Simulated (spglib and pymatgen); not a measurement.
Simulated powder pattern, Cu Kα1, λ = 1.54056 Å (kinematic, ideal powder, no thermal factors, no anomalous dispersion; the 14 strongest lines at most, above 1 %, up to 2θ = 90°):

```json
[
 {"2θ (°)": "30.44", "I/Imax (%)": "50"},
 {"2θ (°)": "31.87", "I/Imax (%)": "23"},
 {"2θ (°)": "34.38", "I/Imax (%)": "56"},
 {"2θ (°)": "42.00", "I/Imax (%)": "12"},
 {"2θ (°)": "42.28", "I/Imax (%)": "46"},
 {"2θ (°)": "42.38", "I/Imax (%)": "61"},
 {"2θ (°)": "44.38", "I/Imax (%)": "100"},
 {"2θ (°)": "45.01", "I/Imax (%)": "26"},
 {"2θ (°)": "50.23", "I/Imax (%)": "19"},
 {"2θ (°)": "50.62", "I/Imax (%)": "42"},
 {"2θ (°)": "55.77", "I/Imax (%)": "27"},
 {"2θ (°)": "72.47", "I/Imax (%)": "24"},
 {"2θ (°)": "74.21", "I/Imax (%)": "13"},
 {"2θ (°)": "84.06", "I/Imax (%)": "27"}
]
```

Which structure gives this pattern?
A. Mg2Ge, Fm-3m (No. 225), a = b = c = 6.3686 Å, α = β = γ = 90.00°
B. GeRh, Pnma (No. 62), a = 5.6727 Å, b = 3.2939 Å, c = 6.4575 Å, α = β = γ = 90.00°
C. Ni3Ge, Pm-3m (No. 221), a = b = c = 3.5303 Å, α = β = γ = 90.00°
D. Ge2Mo, I4/mmm (No. 139), a = b = 3.3202 Å, c = 8.1864 Å, α = β = γ = 90.00°

B, GeRh, Pnma (No. 62), a = 5.6727 Å, b = 3.2939 Å, c = 6.4575 Å, α = β = γ = 90.00°

Other candidates: Mg2Ge, DFT-relaxed, Materials Project mp-408; Ni3Ge, DFT-relaxed, Materials Project mp-21008; Ge2Mo, DFT-relaxed, Materials Project mp-10201.

The structure is the DFT-relaxed one (GGA, GGA+U or r2SCAN) of Materials Project entry mp-22239. Analysis: spglib and pymatgen, 0.01 Å.
